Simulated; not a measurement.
# GaN/BP: short-period superlattices, part 2 of 5

How do the layer thicknesses change the gap of GaN/BP? The crystals are GaN zinc blende(111) and BP zinc blende(111), on a common net of side 3.217 Å (+0.0 % and +0.0 % against typed lattice constants near PBE's). Layer spacings come from each crystal relaxed along the normal on that net, and the joins take bond lengths estimated from both crystals. The stacks are then relaxed. The first steps treat the bulk crystals alone. LDA has lattice constants of its own, so the true strain differs.

LDA DFT, plane waves, PAW files (the session's first sound run).

So far, gap on the k-mesh (eV): step 3 (band edges, crystal GaN zinc blende(111)) 1.60.

### 4. Relaxing along the normal, crystal BP zinc blende(111)

System of this step: BP. The structure is cubic, space group F-43m (No. 216). The conventional cell has a = 4.550 Å, b = 4.550 Å, c = 4.550 Å, α = 90.00°, β = 90.00°, γ = 90.00°. Nearest to B lie 4 P at 1.97 Å. P has 4 B at 1.97 Å nearest. Farther neighbours are not listed.

The crystal is held to the common net and relaxed along the normal.

The input, input.yaml:

```yaml
crystal:
  lattice:
    - [3.217, 0.0, 0.0]
    - [-1.6085, 2.786003724, 0.0]
    - [0.0, 0.0, 7.8814070448]
  atoms:
    - { symbol: B, position: [0.0, 0.0, 0.0] }
    - { symbol: P, position: [0.0, 0.0, 0.25] }
    - { symbol: B, position: [0.3333333333, 0.6666666667, 0.3333333333] }
    - { symbol: P, position: [0.3333333333, 0.6666666667, 0.5833333333] }
    - { symbol: B, position: [0.6666666667, 0.3333333333, 0.6666666667] }
    - { symbol: P, position: [0.6666666667, 0.3333333333, 0.9166666667] }
kpoints:
  mp_grid: { grid: [8, 8, 4] }
scf:
  occupations: { method: fixed }
  max_iter: 120
hamiltonian:
  xc: lda
output: {}
relax:
  f_tol: 0.01
  max_steps: 40
  cell: { fix: [a, b, angles] }
```

Run with:

```console
dft run input.yaml --threads 4 --pin off --max-ram 10240MiB --backend cpu --events-out ev --progress --plain --runs-dir out
```

Numbers of over 12 decimals in the logs are rounded to 6 here.

What it wrote:

```text
[...]
Crystal: 6 atoms, lattice volume = 70.638 Å³
Basis set: ecut = 420 eV, 1395 PW (Γ)
Bands: 18, of which v1, the nominal top of the filled ones, is band 12 counted from 1 (11 counted from 0)
Symmetry: 18 space group operations
[...]
k-points: 35 of 256 (time reversal used)
[...]
SCF iter   1: F=—  HF=-2629.857356 eV  |F-HF|=—  |Δ(HF+E_count)|=         —  Δρ=5.07e-3  dr2=1.40e-2  ethr=1.77e-3  ⟨swp⟩=5.1  Hψ=3201  notcnv=0  defer=105
[...]
SCF iter   6: F=-2629.854215 eV  HF=-2629.854215 eV  |F-HF|=3.71e-9  |Δ(HF+E_count)|=   2.49e-8  Δρ=2.41e-6  dr2=5.09e-9  ethr=3.79e-10  ⟨swp⟩=2.1  Hψ=2139  notcnv=0
SCF 1 converged in 6 iterations: F = -2629.854215 eV  dr2 = 5.09e-9
[...]
relax step   1: F+E_penalty+E_count = -2629.85421513 eV  Δ(F+E_penalty+E_count) = +0.000e0 eV  max|allowed force component| = 1.220e-5 eV/Å  Δτ_max = 0.0000 Å  P = -6.414 GPa  Ω = 70.638 Å³  fix = [a, b, alpha, beta, gamma]  reactions: a -6.371, b -6.371 GPa  (6 SCF iters, dr2 threshold 1.00e-7 eV, accepted)
Crystal: 6 atoms, lattice volume = 69.626 Å³
Basis set: ecut = 420 eV, 1381 PW (Γ)
[...]
SCF iter   5: F=-2629.876473 eV  HF=-2629.876473 eV  |F-HF|=1.94e-9  |Δ(HF+E_count)|=   2.03e-7  Δρ=4.51e-6  dr2=8.31e-9  ethr=2.50e-9  ⟨swp⟩=4.1  Hψ=1916  notcnv=0
SCF 2 converged in 5 iterations: F = -2629.876473 eV  dr2 = 8.31e-9
relax step   2: F+E_penalty+E_count = -2629.87647299 eV  Δ(F+E_penalty+E_count) = -2.226e-2 eV  max|allowed force component| = 1.410e-1 eV/Å  Δτ_max = 0.0070 Å  P = -4.158 GPa  Ω = 69.626 Å³  energy of the carried Pulay correction = +1.044e-3 eV  fix = [a, b, alpha, beta, gamma]  reactions: a -5.680, b -5.680 GPa  (5 SCF iters, dr2 threshold 6.00e-7 eV, accepted)
Crystal: 6 atoms, lattice volume = 69.551 Å³
[...]
SCF iter   4: F=-2629.877913 eV  HF=-2629.877913 eV  |F-HF|=8.88e-9  |Δ(HF+E_count)|=   2.05e-7  Δρ=1.20e-5  dr2=4.82e-8  ethr=2.50e-9  ⟨swp⟩=4.3  Hψ=1948  notcnv=0
SCF 3 converged in 4 iterations: F = -2629.877913 eV  dr2 = 4.82e-8
relax step   3: F+E_penalty+E_count = -2629.87791288 eV  Δ(F+E_penalty+E_count) = -1.440e-3 eV  max|allowed force component| = 7.143e-2 eV/Å  Δτ_max = 0.0016 Å  P = -3.973 GPa  Ω = 69.551 Å³  energy of the carried Pulay correction = +1.122e-3 eV  fix = [a, b, alpha, beta, gamma]  reactions: a -5.743, b -5.743 GPa  (4 SCF iters, dr2 threshold 6.00e-7 eV, accepted)
[...]
relax step   4: F+E_penalty+E_count = -2629.87834089 eV  Δ(F+E_penalty+E_count) = -4.280e-4 eV  max|allowed force component| = 3.813e-3 eV/Å  Δτ_max = 0.0017 Å  P = -3.923 GPa  Ω = 69.534 Å³  energy of the carried Pulay correction = +1.140e-3 eV  fix = [a, b, alpha, beta, gamma]  reactions: a -5.833, b -5.833 GPa  (3 SCF iters, dr2 threshold 4.70e-7 eV, accepted)
[...]
relax step   5: F+E_penalty+E_count = -2629.87836094 eV  Δ(F+E_penalty+E_count) = -2.005e-5 eV  max|allowed force component| = 8.089e-5 eV/Å  Δτ_max = 0.0000 Å  P = -3.887 GPa  Ω = 69.520 Å³  energy of the carried Pulay correction = +1.155e-3 eV  fix = [a, b, alpha, beta, gamma]  reactions: a -5.829, b -5.829 GPa  (4 SCF iters, dr2 threshold 2.62e-8 eV, accepted)
[...]
SCF iter   4: F=-2629.877399 eV  HF=-2629.877399 eV  |F-HF|=1.36e-11  |Δ(HF+E_count)|=  5.12e-10  Δρ=2.00e-7  dr2=2.02e-11  ethr=1.00e-12  ⟨swp⟩=3.1  Hψ=2600  notcnv=0
SCF 6 converged in 4 iterations: F = -2629.877399 eV  dr2 = 2.02e-11
[...]
relax step   6: F+E_penalty+E_count = -2629.87739929 eV  Δ(F+E_penalty+E_count) = +9.616e-4 eV  max|allowed force component| = 8.105e-5 eV/Å  Δτ_max = 0.0000 Å  P = -3.905 GPa  Ω = 69.520 Å³  fix = [a, b, alpha, beta, gamma]  reactions: a -5.839, b -5.839 GPa  stress off target by 3.75e-2 GPa on what of the cell is left free  SCF on the basis re-selected at this cell (its energy is not comparable with the rows above)  (4 SCF iters)
[...]
SCF converged after 4 iterations
Free energy (F): -2629.877399 eV
[...]
Internal energy: -2629.877399 eV  (E = F + TS)
E sigma→0 (E₀):  -2629.877399 eV
Fermi energy:    9.253644 eV
[...]
--- Forces (eV/Å), atoms counted from 1 ---
  atom   1  B      0.00000000     0.00000000    -0.00008107
  atom   2  P     -0.00000000    -0.00000000     0.00008104
  atom   3  B      0.00000000     0.00000000    -0.00008107
  atom   4  P      0.00000000    -0.00000000     0.00008104
  atom   5  B      0.00000000     0.00000000    -0.00008107
  atom   6  P     -0.00000000    -0.00000000     0.00008104
  max |Σ_I F_I| component: 8.87e-8 eV/Å
--- Stress (GPa, compression-positive) ---
       -5.839285      -0.000000       0.000000
       -0.000000      -5.839285       0.000000
        0.000000       0.000000      -0.037490
  P = ⅓ Tr σ = -3.9054 GPa (-39.054 kbar)
--- Relaxed structure (5 steps of the walk, 5 accepted, 1 SCFs on fresh bases) ---
[...]
cell:  # Å, volume = 69.5199 Å³
    - [3.217000, 0, 0]
    - [-1.608500, 2.786004, 0]
    - [0, 0, 7.756685]
  atoms:
    - { symbol: B, position: [-1.455386854981194e-19, 0, -0.000463389] }
    - { symbol: P, position: [1.4553868549811954e-19, 0, 0.250463] }
    - { symbol: B, position: [0.333333, 0.666667, 0.332870] }
    - { symbol: P, position: [0.333333, 0.666667, 0.583797] }
    - { symbol: B, position: [0.666667, 0.333333, 0.666203] }
    - { symbol: P, position: [0.666667, 0.333333, 0.917130] }
```

Wall time 1.9 s (4 threads of AMD EPYC 9R45, shared host); peak memory 0.47 GiB.

Step by step:

```
step  energy less that of the first step (eV)  largest force component (eV/Å)  pressure (GPa)  volume (Å³)
   1                                   0.0000                          0.0000           -6.41        70.64
   2                                  -0.0223                          0.1410           -4.16        69.63
   3                                  -0.0237                          0.0714           -3.97        69.55
   4                                  -0.0241                          0.0038           -3.92        69.53
   5                                  -0.0241                          0.0001           -3.89        69.52
  6*                                  -0.0232                          0.0001           -3.91        69.52
```

Relaxation steps marked * repeat the geometry before them on a plane-wave basis chosen anew for their cell, so energy and pressure can jump there.

Forces are held to the 18 operations that the run works with; a distortion that breaks them can't arise in this run.

```
     cell as run  before  after  change
           a (Å)   3.217  3.217  +0.0 %
           b (Å)   3.217  3.217  +0.0 %
           c (Å)   7.881  7.757  -1.6 %
volume (Å³/atom)   11.77  11.59  -1.6 %
```

Final coordinates:

```cif
data_structure
_symmetry_space_group_name_H-M 'P 1'
_symmetry_Int_Tables_number 1
_cell_length_a 3.2170
_cell_length_b 3.2170
_cell_length_c 7.7567
_cell_angle_alpha 90.000
_cell_angle_beta 90.000
_cell_angle_gamma 120.000
_cell_volume 69.52
loop_
_atom_site_label
_atom_site_type_symbol
_atom_site_fract_x
_atom_site_fract_y
_atom_site_fract_z
_atom_site_occupancy
B1 B 0.00000 0.00000 0.99954 1
P2 P 0.00000 0.00000 0.25046 1
B3 B 0.33333 0.66667 0.33287 1
P4 P 0.33333 0.66667 0.58380 1
B5 B 0.66667 0.33333 0.66620 1
P6 P 0.66667 0.33333 0.91713 1
```

Numbers from this step:

* free energy: -2629.8774 eV
* Fermi energy: 9.254 eV
* pressure: -3.905 GPa

The relaxation ends with a largest force component of 8.1e-5 eV/Å.

### 5. Band edges, crystal BP zinc blende(111)

The band edges of the next crystal.

The input, input.yaml:

```yaml
crystal:
  lattice:
    - [3.217, 0.0, 0.0]
    - [-1.6085, 2.786003724, 0.0]
    - [0.0, 0.0, 7.7566854937]
  atoms:
    - { symbol: B, position: [0.0, 0.0, -0.0004633895] }
    - { symbol: P, position: [0.0, 0.0, 0.2504633895] }
    - { symbol: B, position: [0.3333333333, 0.6666666667, 0.3328699439] }
    - { symbol: P, position: [0.3333333333, 0.6666666667, 0.5837967228] }
    - { symbol: B, position: [0.6666666667, 0.3333333333, 0.6662032772] }
    - { symbol: P, position: [0.6666666667, 0.3333333333, 0.9171300561] }
kpoints:
  mp_grid: { grid: [12, 12, 4] }
  band_path: { path: [VBM, CBM], npoints: 24 }
scf:
  occupations: { method: fixed }
  max_iter: 120
hamiltonian:
  xc: lda
output:
  eigenvalues: true
checkpoint:
  write: BP.run
  compress: false
  write_wavefunctions: false
```

What it wrote:

```text
[...]
Crystal: 6 atoms, lattice volume = 69.520 Å³
Basis set: ecut = 420 eV, 1381 PW (Γ)
Bands: 18, of which v1, the nominal top of the filled ones, is band 12 counted from 1 (11 counted from 0)
Symmetry: 18 space group operations
[...]
k-points: 69 of 576 (time reversal used)
[...]
SCF iter   1: F=—  HF=-2629.883431 eV  |F-HF|=—  |Δ(HF+E_count)|=         —  Δρ=5.12e-3  dr2=1.38e-2  ethr=1.77e-3  ⟨swp⟩=5.0  Hψ=6329  notcnv=0  defer=190
[...]
SCF iter   6: F=-2629.880410 eV  HF=-2629.880410 eV  |F-HF|=3.72e-9  |Δ(HF+E_count)|=   1.89e-8  Δρ=2.46e-6  dr2=5.11e-9  ethr=3.09e-10  ⟨swp⟩=8.4  Hψ=6971  notcnv=0
SCF 1 converged in 6 iterations: F = -2629.880410 eV  dr2 = 5.11e-9
[...]
SCF converged after 6 iterations
Free energy (F): -2629.880410 eV
[...]
Internal energy: -2629.880410 eV  (E = F + TS)
E sigma→0 (E₀):  -2629.880410 eV
Fermi energy:    9.253152 eV
[...]
--- Band table (eV; the first three rows and the last of 69) ---
  k-point 0: bands = [... 8 lower, 7.5934, 9.1228, 9.1228, 9.2532, 12.4695, 12.4695, 12.7166, 12.8850, ... 2 higher]
  k-point 1: bands = [... 8 lower, 7.9542, 8.3397, 8.8956, 8.8956, 12.7816, 12.7816, 12.7942, 12.9446, ... 2 higher]
  k-point 2: bands = [... 8 lower, 8.4225, 8.4225, 8.4225, 8.4225, 12.7616, 13.0793, 13.0793, 13.4142, ... 2 higher]
  k-point 68: bands = [... 8 lower, 3.7024, 5.1648, 5.1648, 5.1648, 13.7119, 13.7119, 13.7119, 15.0261, ... 2 higher]
```

Run time: 2.3 s. Hardware: 4 threads; peak memory 0.47 GiB.

Numbers from this step:

| Quantity | Value |
| --- | --- |
| free energy | -2629.8804 eV |
| Fermi energy | 9.253 eV |
| gap on the k-mesh | 1.125 eV |
| gap on path | 1.075 eV, by band count; negative where bands overlap |
| edge places on path | 0, 0.9490 1/A along the path |

The electronic bands at the labelled points (eV, zero at the Fermi level (highest filled level under fixed occupations); v1 is the highest filled band, c1 the lowest empty one):

```
  point     v4     v3     v2     v1    c1    c2    c3    c4
    VBM  -1.66  -0.13  -0.13   0.00  3.22  3.22  3.46  3.63
halfway  -3.11  -2.08  -1.24  -0.79  2.40  3.66  3.82  4.53
    CBM  -3.97  -3.07  -2.16  -2.11  1.07  2.01  2.60  3.77
```

The searched edges give 1.07 eV, under the 1.12 eV of the mesh, which misses an edge.

### 6. Relaxation, stack GaN 4 / BP 8, atomic layers of each crystal 4×8

System of this step: GaN (4) / BP (8). The cell holds 12 atoms: 2 N, 2 Ga, 4 P and 4 B. Its edges and angles: a = 3.217 Å, b = 3.217 Å, c = 15.439 Å, α = 90.0°, β = 90.0°, γ = 120.0°. Regions: 0: GaN, 4 atoms (2 N and 2 Ga); 1: BP, 8 atoms (4 P and 4 B). The structure's axis is c.

The stack is relaxed at a fixed cell, since the spacings at the joins were only estimated. The total length stays as laid.

The input, input.yaml:

```yaml
crystal:
  lattice:
    - [3.217, 0.0, 0.0]
    - [-1.6085, 2.786003724, 0.0]
    - [0.0, 0.0, 15.4392181229]
  atoms:
    - { symbol: "N", position: [0.0, 0.0, 0.0] }
    - { symbol: Ga, position: [0.3333333333, 0.6666666667, 0.0398341311] }
    - { symbol: "N", position: [0.3333333333, 0.6666666667, 0.1650657034] }
    - { symbol: Ga, position: [0.6666666667, 0.3333333333, 0.2048998345] }
    - { symbol: P, position: [0.6666666667, 0.3333333333, 0.3545135529] }
    - { symbol: B, position: [0.0, 0.0, 0.3959147249] }
    - { symbol: P, position: [0.0, 0.0, 0.5219807012] }
    - { symbol: B, position: [0.3333333333, 0.6666666667, 0.5633818732] }
    - { symbol: P, position: [0.3333333333, 0.6666666667, 0.6894478496] }
    - { symbol: B, position: [0.6666666667, 0.3333333333, 0.7308490216] }
    - { symbol: P, position: [0.6666666667, 0.3333333333, 0.8569149979] }
    - { symbol: B, position: [0.0, 0.0, 0.8983161699] }
kpoints:
  mp_grid: { grid: [12, 12, 2] }
scf:
  occupations: { method: fixed }
  max_iter: 120
hamiltonian:
  xc: lda
output:
  eigenvalues: false
  forces: true
relax:
  f_tol: 0.02
  max_steps: 40
```

What it wrote:

```text
settings of this run that can trade accuracy for cost: output.eigenvalues: false. Do not mix this run's numbers with those of runs without the same settings; the input reference describes each key
[...]
Crystal: 12 atoms, lattice volume = 138.375 Å³
Basis set: ecut = 420 eV, 2775 PW (Γ)
Bands: 46, of which v1, the nominal top of the filled ones, is band 34 counted from 1 (33 counted from 0)
Symmetry: 6 space group operations
[...]
k-points: 38 of 288 (time reversal used)
[...]
SCF iter   1: F=—  HF=-11670.508231 eV  |F-HF|=—  |Δ(HF+E_count)|=         —  Δρ=8.10e-3  dr2=1.78e-1  ethr=1.77e-3  ⟨swp⟩=5.2  Hψ=6458  notcnv=0  defer=349
[...]
SCF iter   6: F=-11670.465206 eV  HF=-11670.465209 eV  |F-HF|=3.09e-6  |Δ(HF+E_count)|=   4.30e-6  Δρ=4.64e-5  dr2=2.53e-6  ethr=1.47e-8  ⟨swp⟩=4.2  Hψ=5686  notcnv=0
SCF 1 converged in 6 iterations: F = -11670.465206 eV  dr2 = 2.53e-6
[...]
relax step   1: F+E_penalty+E_count = -11670.46520572 eV  Δ(F+E_penalty+E_count) = +0.000e0 eV  max|allowed force component| = 9.711e-1 eV/Å  Δτ_max = 0.0000 Å  (6 SCF iters, dr2 threshold 1.00e-5 eV, accepted)
[...]
SCF iter   5: F=-11670.495726 eV  HF=-11670.495729 eV  |F-HF|=3.12e-6  |Δ(HF+E_count)|=   1.50e-5  Δρ=5.64e-5  dr2=3.31e-6  ethr=4.90e-8  ⟨swp⟩=4.0  Hψ=5477  notcnv=0
SCF 2 converged in 5 iterations: F = -11670.495726 eV  dr2 = 3.31e-6
relax step   2: F+E_penalty+E_count = -11670.49572595 eV  Δ(F+E_penalty+E_count) = -3.052e-2 eV  max|allowed force component| = 2.428e-1 eV/Å  Δτ_max = 0.0423 Å  (5 SCF iters, dr2 threshold 5.89e-5 eV, accepted)
SCF iter   1: F=—  HF=-11670.498438 eV  |F-HF|=—  |Δ(HF+E_count)|=         —  Δρ=9.35e-4  dr2=8.49e-4  ethr=9.97e-6  ⟨swp⟩=3.8  Hψ=3585  notcnv=0  defer=114
[...]
SCF iter   4: F=-11670.498199 eV  HF=-11670.498201 eV  |F-HF|=2.09e-6  |Δ(HF+E_count)|=   3.98e-6  Δρ=3.25e-5  dr2=2.44e-6  ethr=5.42e-9  ⟨swp⟩=4.9  Hψ=5762  notcnv=0
SCF 3 converged in 4 iterations: F = -11670.498199 eV  dr2 = 2.44e-6
relax step   3: F+E_penalty+E_count = -11670.49819879 eV  Δ(F+E_penalty+E_count) = -2.473e-3 eV  max|allowed force component| = 1.630e-1 eV/Å  Δτ_max = 0.0098 Å  (4 SCF iters, dr2 threshold 3.68e-6 eV, accepted)
[...]
relax step   4: F+E_penalty+E_count = -11670.49906697 eV  Δ(F+E_penalty+E_count) = -8.682e-4 eV  max|allowed force component| = 2.079e-2 eV/Å  Δτ_max = 0.0050 Å  (4 SCF iters, dr2 threshold 1.66e-6 eV, accepted)
SCF iter   1: F=—  HF=-11670.499092 eV  |F-HF|=—  |Δ(HF+E_count)|=         —  Δρ=9.77e-5  dr2=1.01e-5  ethr=1.86e-7  ⟨swp⟩=2.0  Hψ=3462  notcnv=0  defer=114
[...]
SCF iter   3: F=-11670.499089 eV  HF=-11670.499089 eV  |F-HF|=4.81e-8  |Δ(HF+E_count)|=   3.75e-7  Δρ=8.68e-6  dr2=6.70e-8  ethr=1.47e-10  ⟨swp⟩=3.2  Hψ=6880  notcnv=0
SCF 5 converged in 3 iterations: F = -11670.499089 eV  dr2 = 6.70e-8
relax step   5: F+E_penalty+E_count = -11670.49908885 eV  Δ(F+E_penalty+E_count) = -2.188e-5 eV  max|allowed force component| = 1.150e-3 eV/Å  Δτ_max = 0.0008 Å  (3 SCF iters, accepted)
SCF converged after 3 iterations
Free energy (F): -11670.499089 eV
[...]
Internal energy: -11670.499089 eV  (E = F + TS)
E sigma→0 (E₀):  -11670.499089 eV
Fermi energy:    9.994763 eV
[...]
--- Forces (eV/Å), atoms counted from 1 ---
  atom   1  N      0.00000000    -0.00000000    -0.00054569
  atom   2  Ga     0.00000000     0.00000000     0.00030360
  atom   3  N     -0.00000000    -0.00000000     0.00091838
  atom   4  Ga     0.00000000     0.00000000    -0.00117417
  atom   5  P      0.00000000    -0.00000000     0.00044848
  atom   6  B      0.00000000     0.00000000    -0.00019626
  atom   7  P     -0.00000000    -0.00000000     0.00041790
  atom   8  B      0.00000000     0.00000000    -0.00070751
  atom   9  P      0.00000000    -0.00000000     0.00011100
  atom  10  B      0.00000000     0.00000000    -0.00022996
  atom  11  P      0.00000000    -0.00000000    -0.00000640
  atom  12  B      0.00000000     0.00000000     0.00036467
  max |Σ_I F_I| component: 2.96e-4 eV/Å
--- Relaxed structure (5 steps of the walk, 5 accepted, 0 SCFs on fresh bases) ---
  F+E_penalty+E_count = -11670.49908885 eV   max|allowed force component| = 1.150e-3 eV/Å
  atoms:
    - { symbol: N, position: [1.4351753438539087e-19, 0, 0.000233266] }
    - { symbol: Ga, position: [0.333333, 0.666667, 0.040663] }
    - { symbol: N, position: [0.333333, 0.666667, 0.164857] }
    - { symbol: Ga, position: [0.666667, 0.333333, 0.205626] }
    - { symbol: P, position: [0.666667, 0.333333, 0.356310] }
    - { symbol: B, position: [4.850751014297558e-19, 0, 0.396703] }
    - { symbol: P, position: [2.0562838356588765e-19, 0, 0.522315] }
    - { symbol: B, position: [0.333333, 0.666667, 0.562997] }
    - { symbol: P, position: [0.333333, 0.666667, 0.688428] }
    - { symbol: B, position: [0.666667, 0.333333, 0.729138] }
    - { symbol: P, position: [0.666667, 0.333333, 0.854378] }
    - { symbol: B, position: [7.103335839818865e-19, 0, 0.899471] }
[...]
```

Wall time 6.1 s (4 threads); peak memory 0.6 GiB.

The steps of the relaxation:

```
step  energy less that of the first step (eV)  largest force component (eV/Å)
   1                                   0.0000                          0.9711
   2                                  -0.0305                          0.2428
   3                                  -0.0330                          0.1630
   4                                  -0.0339                          0.0208
   5                                  -0.0339                          0.0011
```

The run keeps the 6 symmetry operations that it works with, so distortions that break them were not tested.

The atoms that moved most (Å):

```
atom     dx     dy      dz  length
 P11  0.000  0.000  -0.039   0.039
  P5  0.000  0.000   0.028   0.028
 B10  0.000  0.000  -0.026   0.026
 B12  0.000  0.000   0.018   0.018
  P9  0.000  0.000  -0.016   0.016
 Ga2  0.000  0.000   0.013   0.013
  B6  0.000  0.000   0.012   0.012
 Ga4  0.000  0.000   0.011   0.011
```

Numbers from this step:

```
free energy  : -11670.4991 eV
Fermi energy : 9.995 eV
```

The largest force component on a free atom ends at 0.0011 eV/Å.

(Part 2 of 5 ends here.)

[Logs are printed without paths, hosts, clocks, repeated set-up lines and the standing remarks that a program may print on its own settings, such as how far it seeks lower states.]

[Hosts, paths, dates, database ids (printed as entryN), source tags and the programs' standing remarks are cut or masked in the printed files.]
